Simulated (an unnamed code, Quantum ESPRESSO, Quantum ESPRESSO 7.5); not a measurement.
# Screening and band shifts of Nb2NO2 MXene, 1 layer

Aim: how Nb2NO2 MXene, 1 layer screens a field along its normal, and what the field does to its bands.

Program: Quantum ESPRESSO 7.5. Level of theory: plane-wave DFT, PBEsol, GBRV ultrasoft pseudopotentials (geometry and cross-check by the unnamed code with PAW datasets; geometry under PBE). Results are calculated unless marked as measured.

## (1) The structure

The cell holds 5 atoms: 2 O, 2 Nb and 1 N. Cell: a = 3.079 Å, b = 3.079 Å, c = 21.798 Å, α = 90.0°, β = 90.0°, γ = 120.0°. It derives from Nb2NO2. Vacuum lies along c.

This run has no spin polarisation although its electron count is odd. A spin-polarised state was not tried and may lie lower.

## (2) Relaxation with the unnamed code

A relaxation in the unnamed code fixes the structure of this slab for the runs on it.

The input, input.yaml:

```yaml
crystal:
  lattice:
    - [3.079076, 0.0, 0.0]
    - [-1.539538, 2.6665580362, 0.0]
    - [0.0, 0.0, 21.7981836189]
  atoms:
    - { symbol: O, position: [0.3333333333, 0.6666666667, 0.3899407468] }
    - { symbol: Nb, position: [0.6666666667, 0.3333333333, 0.4442650187] }
    - { symbol: "N", position: [0.0, 0.0, 0.5] }
    - { symbol: Nb, position: [0.3333333333, 0.6666666667, 0.5557349813] }
    - { symbol: O, position: [0.6666666667, 0.3333333333, 0.6100592532] }
kpoints:
  mp_grid: { grid: [12, 12, 1] }
hamiltonian:
  xc: pbe
scf:
  occupations: { method: fermi_dirac, width: 0.05 }
  convergence: { dr2_threshold: 1.0e-08 }
efield:
  axis: 3
  dipole_correction: true
  ramp_position: 0.97
  ramp_width: 0.04
relax:
  f_tol: 0.01
  cell: { fix: [c, alpha, beta] }
output:
  write_potential: true
  write_density: true
  volumetric_format: npy
```

Started as:

```
$ dft run input.yaml --threads 4 --pin off --max-ram 8192MiB --backend cpu --events-out ev --progress --plain --runs-dir out
```

Numbers of over 12 decimals in the logs are rounded to 6 here.

What it wrote:

```text
Warning: relax.cell: scf.convergence.dr2_threshold = 1e-8 eV is looser than the 5e-10 eV advised for a relaxation that steers and ends on the stress (1e-10 eV for each atom of the cell: 5). What an SCF threshold leaves in a stress goes as its square root, and in the free energy as the threshold itself, and one threshold admits the most on a small cell: [figures from the program's tests cut] Set scf.convergence.dr2_threshold to 5e-10 eV or tighter. The threshold is an SCF's pass mark: one that does not reach it within its budget of iterations ends unconverged, or closes short of it on a stop that the run arms, and scf.convergence.dr2_threshold's page says what that costs each kind of run
Engine: dft, aarch64-unknown-linux-gnu
Pseudopotentials: kind: paw
Pseudopotential: O, paw, valence charge 6, recommended cutoff 420 eV (normal), O.paw
Pseudopotential: Nb, paw, valence charge 13, recommended cutoff 420 eV (normal), Nb.paw
Pseudopotential: N, paw, valence charge 5, recommended cutoff 420 eV (normal), N.paw
Functional definition: PBE
  parameter kappa = 0.804
  parameter beta = 0.066725
  exchange = pbe_x(kappa = kappa, mu = beta*pi^2/3)
  correlation = pbe_c(beta = beta)
Crystal: 5 atoms, lattice volume = 178.975 Å³
Basis set: ecut = 420 eV, 3481 PW (Γ), exchange–correlation on 48×48×300 points (8 copies of the dense FFT grid, shifted against one another)
Bands: 27, of which v1, the nominal top of the filled ones, is band 22 counted from 1 (21 counted from 0)
Symmetry: 6 space group operations
k-points: 19 of 144 (time reversal used)
Non-local potential: O, projectors of the file, l = 0: 2, l = 1: 2, l = 2: 1
Non-local potential: Nb, projectors of the file, l = 0: 3, l = 1: 2, l = 2: 2, l = 3: 1
Non-local potential: N, projectors of the file, l = 0: 2, l = 1: 2, l = 2: 1
PAW form: soft (Blöchl's): semilocal exchange-correlation on the pseudo side does not see the compensation charge
PAW one-centre angular grid: O, 110 points (default); XC on 64 Gauss nodes
PAW one-centre angular grid: Nb, 590 points (default); XC on 64 Gauss nodes
PAW one-centre angular grid: N, 110 points (default); XC on 64 Gauss nodes
Initial density: superposition of atomic densities (neutral atoms: chi_scale 0, normalization atom), corrected by the library's trained network
Initial wavefunctions: pseudopotential atomic-orbital guess
Functional: x = pbe(κ = 0.804, μ = 0.219515), c = pbe(β = 0.066725)
SCF iter   1: F=—  HF=-10627.442781 eV  |F-HF|=—  |Δ(HF+E_count)|=         —  Δρ=3.34e-3  dr2=1.54e-2  ethr=1.77e-3  p=-0.000 e·Å  D=-1.30e-5 V/Å  ΔV_dip=0.00 eV  dr2_dipole=3.39e-8  V_vac-E_F(+/−)=6.20/6.20 eV  ⟨swp⟩=10.6  Hψ=3166  notcnv=0
efield: sawtooth ramp at fractional position 0.9700 (set: `efield.ramp_position`, or a place that a band, a saddle search or an elastic batch's reference lends), width 0.0400; the density the first Hamiltonian is built on has a dipole p = -0.000 e·Å; the dipole correction subtracts the counter field D = -1.30e-5 V/Å, which shifts the + side's vacuum level by +0.00 eV against the − side's; the planar-averaged density in the ramp window peaks in size at 4.9e-6 e/Å³
preconditioner: auto → LDOS  [metal: Δε(μ)=0.053 eV  Ē_g=9.569 eV  σ=0.050 eV  W_gap=0.25  n_scr=14 (ndim 8)  ℏωp=14.4 eV  f_vac=0.664  D(μ)=1.77/eV (n_scr^D=8)  β→1.0]
SCF iter   2: F=—  HF=-10627.444188 eV  |F-HF|=—  |Δ(HF+E_count)|=   1.41e-3  Δρ=1.79e-3  dr2=4.71e-3  ethr=3.58e-5  p=0.000 e·Å  D=1.62e-5 V/Å  ΔV_dip=-0.00 eV  dr2_dipole=9.12e-11  V_vac-E_F(+/−)=6.20/6.21 eV  ⟨swp⟩=3.1  Hψ=1365  notcnv=0  defer=3
SCF iter   3: F=—  HF=-10627.443249 eV  |F-HF|=—  |Δ(HF+E_count)|=   9.39e-4  Δρ=5.34e-4  dr2=4.59e-4  ethr=1.10e-5  p=0.000 e·Å  D=2.00e-6 V/Å  ΔV_dip=-0.00 eV  dr2_dipole=2.88e-10  V_vac-E_F(+/−)=6.26/6.26 eV  ⟨swp⟩=2.5  Hψ=1077  notcnv=0  defer=3
SCF iter   4: F=—  HF=-10627.443146 eV  |F-HF|=—  |Δ(HF+E_count)|=   1.03e-4  Δρ=8.08e-5  dr2=1.17e-5  ethr=1.07e-6  p=-0.000 e·Å  D=-3.37e-7 V/Å  ΔV_dip=0.00 eV  dr2_dipole=1.72e-13  V_vac-E_F(+/−)=6.26/6.26 eV  ⟨swp⟩=3.2  Hψ=1020  notcnv=0  defer=3
SCF iter   5: F=—  HF=-10627.443183 eV  |F-HF|=—  |Δ(HF+E_count)|=   3.71e-5  Δρ=2.05e-5  dr2=5.59e-7  ethr=2.73e-8  p=0.000 e·Å  D=1.18e-6 V/Å  ΔV_dip=-0.00 eV  dr2_dipole=1.46e-12  V_vac-E_F(+/−)=6.25/6.25 eV  ⟨swp⟩=3.1  Hψ=1083  notcnv=0  defer=3
SCF iter   6: F=—  HF=-10627.443229 eV  |F-HF|=—  |Δ(HF+E_count)|=   4.53e-5  Δρ=4.17e-6  dr2=2.69e-8  ethr=1.30e-9  p=0.000 e·Å  D=8.78e-7 V/Å  ΔV_dip=-0.00 eV  dr2_dipole=3.14e-13  V_vac-E_F(+/−)=6.25/6.25 eV  ⟨swp⟩=2.8  Hψ=979  notcnv=0  defer=3
SCF iter   7: F=-10627.443229 eV  HF=-10627.443229 eV  |F-HF|=7.32e-9  |Δ(HF+E_count)|=   8.50e-8  Δρ=1.01e-6  dr2=1.20e-9  ethr=2.33e-11  p=0.000 e·Å  D=1.01e-6 V/Å  ΔV_dip=-0.00 eV  dr2_dipole=6.49e-18  V_vac-E_F(+/−)=6.25/6.25 eV  ⟨swp⟩=11.1  Hψ=4146  notcnv=0
SCF 1 converged in 7 iterations: F = -10627.443229 eV  dr2 = 1.20e-9
  greatest PAW one-centre occupation: 0.998 electrons in one spin orbital (limit 2), on the Nb atom at site 3 (counted from 0), in its partial waves of l = 0
relax step   1: F+E_penalty+E_count = -10627.44322867 eV  Δ(F+E_penalty+E_count) = +0.000e0 eV  max|allowed force component| = 1.368e0 eV/Å  Δτ_max = 0.0000 Å  P = -0.319 GPa  Ω = 178.975 Å³  fix = [c, alpha, beta]  reactions: c -3.150 GPa  (7 SCF iters, accepted)
Crystal: 5 atoms, lattice volume = 189.905 Å³
Basis set: ecut = 420 eV, 3697 PW (Γ), exchange–correlation on 48×48×300 points (8 copies of the dense FFT grid, shifted against one another)
Initial density: handed on by an earlier stage of this run
Initial wavefunctions: those handed on with the density
iter 1 solved again at ethr=7.15e-4 eV; its pass at ethr=3.10e-3 eV (dr2=3.07e-1 eV) is discarded
SCF iter   1: F=—  HF=-10627.641069 eV  |F-HF|=—  |Δ(HF+E_count)|=         —  Δρ=1.26e-2  dr2=3.08e-1  ethr=7.15e-4  p=0.000 e·Å  D=8.55e-7 V/Å  ΔV_dip=-0.00 eV  dr2_dipole=1.84e-12  V_vac-E_F(+/−)=6.24/6.24 eV  ⟨swp⟩=1.2  Hψ=3989  notcnv=0
efield: sawtooth ramp at fractional position 0.9700 (set: `efield.ramp_position`, or a place that a band, a saddle search or an elastic batch's reference lends), width 0.0400; the density the first Hamiltonian is built on has a dipole p = 0.000 e·Å; the dipole correction subtracts the counter field D = 8.55e-7 V/Å, which shifts the + side's vacuum level by -0.00 eV against the − side's; the planar-averaged density in the ramp window peaks in size at 4.7e-7 e/Å³
[...]
relax step   4: F+E_penalty+E_count = -10627.60767212 eV  Δ(F+E_penalty+E_count) = -7.249e-3 eV  max|allowed force component| = 6.257e-2 eV/Å  Δτ_max = 0.0137 Å  P = -0.117 GPa  Ω = 185.167 Å³  energy of the carried Pulay correction = -7.039e-3 eV  fix = [c, alpha, beta]  reactions: c -0.132 GPa  (6 SCF iters, accepted)
[...]
relax step   5: F+E_penalty+E_count = -10627.60808105 eV  Δ(F+E_penalty+E_count) = -4.089e-4 eV  max|allowed force component| = 4.219e-3 eV/Å  Δτ_max = 0.0020 Å  P = -0.013 GPa  Ω = 184.966 Å³  energy of the carried Pulay correction = -6.815e-3 eV  fix = [c, alpha, beta]  reactions: c -0.040 GPa  (5 SCF iters, accepted)
[...]
relax step   6: F+E_penalty+E_count = -10627.61638300 eV  Δ(F+E_penalty+E_count) = -8.302e-3 eV  max|allowed force component| = 4.137e-3 eV/Å  Δτ_max = 0.0000 Å  P = +0.059 GPa  Ω = 184.966 Å³  fix = [c, alpha, beta]  reactions: c +0.001 GPa  stress off target by 8.71e-2 GPa on what of the cell is left free  SCF on the basis re-selected at this cell (its energy is not comparable with the rows above)  (4 SCF iters)
[...]
relax step   7: F+E_penalty+E_count = -10627.61622038 eV  Δ(F+E_penalty+E_count) = +1.626e-4 eV  max|allowed force component| = 6.109e-4 eV/Å  Δτ_max = 0.0012 Å  P = +0.001 GPa  Ω = 185.164 Å³  energy of the carried Pulay correction = -2.185e-4 eV  fix = [c, alpha, beta]  reactions: c -0.002 GPa  (5 SCF iters, accepted)
iter 1 solved again at ethr=3.62e-7 eV; its pass at ethr=3.10e-3 eV (dr2=1.56e-4 eV) is discarded
SCF iter   1: F=—  HF=-10627.616391 eV  |F-HF|=—  |Δ(HF+E_count)|=         —  Δρ=1.22e-5  dr2=1.15e-8  ethr=3.62e-7  p=0.000 e·Å  D=7.66e-7 V/Å  ΔV_dip=-0.00 eV  dr2_dipole=2.73e-11  V_vac-E_F(+/−)=5.61/5.61 eV  ⟨swp⟩=4.2  Hψ=4543  notcnv=0
efield: sawtooth ramp at fractional position 0.9700 (set: `efield.ramp_position`, or a place that a band, a saddle search or an elastic batch's reference lends), width 0.0400; the density the first Hamiltonian is built on has a dipole p = 0.000 e·Å; the dipole correction subtracts the counter field D = 7.66e-7 V/Å, which shifts the + side's vacuum level by -0.00 eV against the − side's; the planar-averaged density in the ramp window peaks in size at 2.4e-6 e/Å³
eigensolver tolerance schedule: the retry pair's looser diagonalisation over-reported the residual by 13496.68 of it (diagonalisation noise at an unbounded share of the residual, at the tolerance the schedule requests for it); recorded, not acted on — ethr = c·dr2/N_el stays at c = 1.0e-1
preconditioner: auto → LDOS  [metal: Δε(μ)=0.043 eV  Ē_g=9.679 eV  σ=0.050 eV  W_gap=0.21  n_scr=14 (ndim 8)  ℏωp=14.2 eV  f_vac=0.674  D(μ)=2.36/eV (n_scr^D=10)  β→1.0]
SCF iter   2: F=—  HF=-10627.616364 eV  |F-HF|=—  |Δ(HF+E_count)|=   2.69e-5  Δρ=2.94e-6  dr2=8.81e-9  ethr=2.33e-11  p=0.000 e·Å  D=4.82e-8 V/Å  ΔV_dip=-0.00 eV  dr2_dipole=3.77e-11  V_vac-E_F(+/−)=5.61/5.61 eV  ⟨swp⟩=12.1  Hψ=5480  notcnv=0
SCF iter   3: F=-10627.616364 eV  HF=-10627.616363 eV  |F-HF|=1.51e-6  |Δ(HF+E_count)|=   1.51e-6  Δρ=1.07e-6  dr2=3.26e-10  ethr=2.05e-11  p=0.000 e·Å  D=5.60e-7 V/Å  ΔV_dip=-0.00 eV  dr2_dipole=3.77e-12  V_vac-E_F(+/−)=5.61/5.61 eV  ⟨swp⟩=7.4  Hψ=3909  notcnv=0
SCF 8 converged in 3 iterations: F = -10627.616364 eV  dr2 = 3.26e-10
relax step   8: F+E_penalty+E_count = -10627.61636403 eV  Δ(F+E_penalty+E_count) = -1.436e-4 eV  max|allowed force component| = 6.206e-4 eV/Å  Δτ_max = 0.0000 Å  P = +0.001 GPa  Ω = 185.164 Å³  fix = [c, alpha, beta]  reactions: c -0.001 GPa  stress off target by 2.98e-3 GPa on what of the cell is left free  SCF on the basis re-selected at this cell (its energy is not comparable with the rows above)  (3 SCF iters)
basis re-selected at this cell: Δ(F+E_penalty+E_count) = -1.436e-4 eV, ΔP = +0.001 GPa vs the last step (what re-selecting the basis moved, of the pressure what is left beyond the Pulay correction that the steps carried, after the strain that the cell walked since its last selection, with what the two solves' SCF thresholds leave and, on support functions, any second-order correction that the steps lacked; it is no m [...]
WARN: The output density's exchange-correlation potential varies sharply where the density is thin. Do not read a vacuum level from v_tot or v_xc, or from such a field of the output density. On a cell that repeats whose density bears no net charge and no dipole along the vacuum's axis use v_es (v_loc + v_h of the components); under efield.dipole_correction with no amplitude use v_es + v_field, which holds any externa [...]
SCF converged after 3 iterations
Free energy (F): -10627.616364 eV
Harris-Foulkes:  -10627.616363 eV  (|F-HF|=1.51e-6)
Internal energy: -10627.597852 eV  (E = F + TS)
E sigma→0 (E₀):  -10627.607108 eV
Entropy (-TS):   -0.018513 eV (-3.703 meV/atom)
Fermi energy:    0.844203 eV
Dipole field:    D = 0.000003 V/Å  (p = 0.000003 e·Å, saw-weighted, corrected)
Work function:   Φ+ = 5.6124 eV   Φ− = 5.6125 eV
Levels:          The Fermi level and band energies are counted from a zero that moves with the ramp; work functions are not
--- Per-component energies (eV) ---
  E_band       = -792.269917
  E_kinetic    = 1271.331990
  E_local      = -42077.543200  (includes V_loc(G=0)·N_el)
  E_nonlocal   = 375.862660
  E_hartree    = 20316.493555
  E_xc         = -560.169254
  E_vxc        = -692.552548  (∫ρ·V_xc dr)
  E_paw        = -6587.821240  (= ΣΔE_a)
  E_vpaw       = -302.361862  (= ΣTr[D̂ρ^β])
  E_aug_tail   = 0.004949  (compensation charges beyond the density's cutoff)
  E_efield     = 0.000000  (sawtooth field / dipole correction)
  E_vefield    = -0.000031  (∫n·V_field dr)
  E_ewald      = 16634.242688
  E_smearing   = -0.018513  (= −TS)
  E_closure    = -0.000000  (closes the sum)
  Σ components = -10627.616364   (vs F -10627.616364, Δ=0.00e0)
--- Forces (eV/Å), atoms counted from 1 ---
  atom   1  O      0.00000000     0.00000000     0.00050650
  atom   2  Nb     0.00000000     0.00000000    -0.00061834
  atom   3  N      0.00000000     0.00000000    -0.00000120
  atom   4  Nb     0.00000000    -0.00000000     0.00062032
  atom   5  O      0.00000000    -0.00000000    -0.00050870
  max |Σ_I F_I| component: 1.43e-6 eV/Å
--- Stress (GPa, compression-positive) ---
        0.002977      -0.000000      -0.000000
       -0.000000       0.002977       0.000000
        0.000000       0.000000      -0.001488
  P = ⅓ Tr σ = 0.0015 GPa (0.015 kbar)
--- Band table (eV; the first three rows and the last of 19) ---
  k-point 0: bands = [... 18 lower, -2.5391, -2.5391, -0.4039, -0.4039, 0.6387, 1.7959, 1.7959, 2.8071, ... 1 higher]
  k-point 1: bands = [... 18 lower, -2.7783, -2.5431, -0.3153, -0.1064, 0.5728, 1.8601, 1.9678, 2.8137, ... 1 higher]
  k-point 2: bands = [... 18 lower, -3.1693, -2.4502, -0.4996, 0.4493, 0.8524, 2.1280, 2.1944, 2.8433, ... 1 higher]
  k-point 18: bands = [... 18 lower, -3.4864, -3.4864, 0.8091, 0.9210, 0.9210, 2.9198, 2.9198, 2.9393, ... 1 higher]
--- Relaxed structure (6 steps of the walk, 6 accepted, 2 SCFs on fresh bases) ---
  F+E_penalty+E_count = -10627.61636403 eV   max|allowed force component| = 6.206e-4 eV/Å   (the final SCF, on the basis selected at the relaxed cell)
  cell:  # Å, volume = 185.1639 Å³
    - [3.131862, 0, 0]
    - [-1.565931, 2.712272, 0]
    - [0, 0, 21.7981836189]
  atoms:
    - { symbol: O, position: [0.333333, 0.666667, 0.395622] }
    - { symbol: Nb, position: [0.666667, 0.333333, 0.444790] }
    - { symbol: N, position: [0, 0, 0.500000] }
    - { symbol: Nb, position: [0.333333, 0.666667, 0.555210] }
    - { symbol: O, position: [0.666667, 0.333333, 0.604378] }
```

Wall time 19 s (4 threads of Arm Neoverse V2, shared host); peak memory 0.49 GiB.

Step by step:

```tsv
step	energy less that of the first step (eV)	largest force component (eV/Å)	pressure (GPa)	volume (Å³)
1	0.0000	1.3676	-0.32	178.97
2	-0.1005	0.3805	-0.07	189.90
3	-0.1572	0.4281	-0.52	185.50
4	-0.1644	0.0626	-0.12	185.17
5	-0.1649	0.0042	-0.01	184.97
6*	-0.1732	0.0041	0.06	184.97
7	-0.1730	0.0006	0.00	185.16
8*	-0.1731	0.0006	0.00	185.16
```

Relaxation steps marked * repeat the geometry before them on a plane-wave basis chosen anew for their cell, so energy and pressure can jump there.

```tsv
cell as run	before	after	change
a (Å)	3.079	3.132	+1.7 %
b (Å)	3.079	3.132	+1.7 %
```

The atoms that moved most (Å, along periodic axes as changes of fractional coordinates times the final cell, across vacuum about the mean position):

```tsv
atom	dx	dy	dz	length
O1	0.000	0.000	0.124	0.124
O5	0.000	0.000	-0.124	0.124
Nb4	0.000	0.000	-0.011	0.011
Nb2	0.000	0.000	0.011	0.011
```

Final coordinates:

```xyz
5
Lattice="3.1319 0.0000 0.0000 -1.5659 2.7123 0.0000 0.0000 0.0000 21.7982" Properties=species:S:1:pos:R:3
O     0.0000    1.8082    8.6238
Nb    1.5659    0.9041    9.6956
N     0.0000    0.0000   10.8991
Nb    0.0000    1.8082   12.1026
O     1.5659    0.9041   13.1744
```

Read from the output:

| Property | Result |
| --- | --- |
| free energy | -10627.6164 eV |
| energy at zero smearing | -10627.6071 eV |
| smearing term TS | 0.01851 eV |
| Fermi energy | 0.8442 eV |
| symmetry operations | 6 |
| work function of the upper face | 5.612 eV |
| work function of the lower face | 5.613 eV |
| dipole along the normal | 3.35e-6 e·Å |

(Continued in part 2 of 6.)

[Logs are printed without paths, hosts, clocks, repeated set-up lines and the standing remarks that a program may print on its own settings, such as how far it seeks lower states.]

[Hosts, paths, dates, database ids (printed as entryN), source tags and the programs' standing remarks are cut or masked in the printed files.]

[Maps of the electrostatic potential energy from the unnamed code leave out the sawtooth potential of an applied field or a dipole correction, so their vacuum need not be flat; planar profiles and work functions include it.]
